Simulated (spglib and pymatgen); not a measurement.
Film: PrFeSi, P4/nmm, origin choice 1 (No. 129), a = b = 4.0575 Å, c = 7.0839 Å, α = β = γ = 90.00°.

Substrate: InP, F-43m (No. 216), a = b = c = 5.9039 Å, α = β = γ = 90.00°; face (111).

**Question.** Find a small coincidence cell for low-index faces of PrFeSi on InP (111), and its misfit.

**Answer.** One answer among several that fit: lattice matching after Zur and McGill, cells up to 250 Å², about 3 % in length and 1 % in angle, strain as put on the film; geometry alone, chemistry at the interface ignored.

```
film face  film meshes  substrate meshes  area (Å²)  side 1 (Å)  side 2 (Å)  angle (°)  strain 1 (%)  strain 2 (%)
---------  -----------  ----------------  ---------  ----------  ----------  ---------  ------------  ------------
(001)                7                 8      120.7        4.17       28.92       90.0          +2.9          +1.8
(100)                1                 2       30.2        4.17        7.23       90.0          +2.9          +2.1
(110)                3                 8      120.7        7.23       16.70       90.0          +2.1          -3.0
(101)                7                16      241.5        4.17       57.85       90.0          +2.9          +1.2
```

InP: The structure is the DFT-relaxed one (GGA, GGA+U or r2SCAN) of Materials Project entry mp-20351.

Coordinates from mp-1018895 of the Materials Project (computed, not measured). (spglib and pymatgen; tolerance 0.01 Å.)
